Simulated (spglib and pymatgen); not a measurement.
A powder of Ce2Ga2Fe15 is trigonal.

Simulated powder pattern, Mo Kα, λ = 0.71073 Å (kinematic, ideal powder, no thermal factors, no anomalous dispersion; the 18 strongest lines at most, above 1 %, up to 2θ = 45°):

```
2θ (°)  I/Imax (%)
------  ----------
13.64           15
14.02           10
16.72           28
17.04           21
19.33          100
19.34           20
19.61           22
21.64           23
27.09          5.8
27.48           17
27.67          8.4
30.79           11
32.51          5.5
33.82           14
33.83           13
33.98          6.0
39.25           18
44.11          5.6
```

### Question
Index the lines and give the lattice centring and cell parameters.

### Answer
Centring R, a = b = 8.465 Å, c = 12.693 Å, α = β = 90.00°, γ = 120.00°. Lines: 13.64° (1 1 -2 3), 14.02° (1 0 -1 4), 16.72° (3 0 -3 0), 17.04° (0 2 -2 4)+(0 1 -1 5), 19.33° (2 2 -4 0)+(0 3 -3 3), 19.34° (0006), 19.61° (2 1 -3 4)+(2 0 -2 5), 21.64° (2 2 -4 3)+(1 1 -2 6), 27.09° (2 1 -3 7), 27.48° (2 2 -4 6)+(4 1 -5 3), 27.67° (3 2 -5 4)+(0 4 -4 5), 30.79° (3 3 -6 3), 32.51° (2 4 -6 4)+(5 0 -5 5), 33.82° (6 0 -6 0), 33.83° (0 3 -3 9)+(3 0 -3 9), 33.98° (5 1 -6 4)+(4 2 -6 5), 39.25° (4 4 -8 0)+(0 6 -6 6), 44.11° (4 4 -8 6)+(7 1 -8 3). The structure behind the pattern has space group R-3m, hexagonal axes (No. 166); the lines alone need not fix it.

Structure: Materials Project mp-1182265, relaxed with DFT. Analysis: spglib and pymatgen, 0.01 Å.
